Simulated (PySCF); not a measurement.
Gas-phase reaction: 3 In(CH₃)₂NH₂ = 3 InH₃ + 2 NH + (CH₃)₂NH + C₄H₆ (butadiene)

Method: PySCF energies plus ideal-gas RRHO corrections (1 bar). † marks an energy on the PBE0/def2-TZVP geometry and frequencies. CCSD(T) freezes the core. Open shells (unrestricted): NH (multiplicity 3); the rest are closed-shell singlets. B3LYP is the form with VWN-RPA correlation. In: scalar-relativistic def2 core potential, no spin-orbit coupling. Methyl groups turn as free rotors in In(CH₃)₂NH₂. In(CH₃)₂NH₂, InH₃: computed as isolated molecules; such fragments, hydroxides, amides, oligomers or adducts are transient or little studied in the gas. CCSD(T) isn't extrapolated to the basis-set limit. The harmonic model lacks anharmonicity and excited electronic states, which grow with temperature; levels with a mode under 35 cm⁻¹ are left out. Internal rotation in (CH₃)₂NH, C₄H₆ (butadiene) is treated as a harmonic vibration of one conformer, which makes the entropy rough. Soft modes under 120 cm⁻¹ make the harmonic entropy rough for In(CH₃)₂NH₂.

ΔH° and ΔS° at 298 K: B3LYP/def2-TZVP† 1128 kJ, 464 J/K; CCSD(T)/def2-SVP† 1057 kJ, 464 J/K; M06-2X/def2-TZVP† 1265 kJ, 464 J/K; PBE/def2-TZVP† 1220 kJ, 464 J/K; r2SCAN/def2-TZVP† 1189 kJ, 464 J/K; LDA/def2-TZVP† 1417 kJ, 464 J/K.

**Question.** With the heat capacities included, give log10 K (1 bar) at 600, 800, 1000, 1600, 2500 K from B3LYP/def2-TZVP†, CCSD(T)/def2-SVP†, M06-2X/def2-TZVP†, PBE/def2-TZVP†, r2SCAN/def2-TZVP†, LDA/def2-TZVP†.

**Answer.** 
```csv
T (K),B3LYP/def2-TZVP†,CCSD(T)/def2-SVP†,M06-2X/def2-TZVP†,PBE/def2-TZVP†,r2SCAN/def2-TZVP†,LDA/def2-TZVP†
600,-74.1,-67.9,-86.0,-82.2,-79.4,-99.2
800,-49.6,-45.0,-58.6,-55.7,-53.6,-68.5
1000,-35.0,-31.3,-42.2,-39.8,-38.2,-50.1
1600,-13.0,-10.7,-17.5,-16.0,-15.0,-22.4
2500,0.1,1.6,-2.8,-1.8,-1.2,-5.9
```
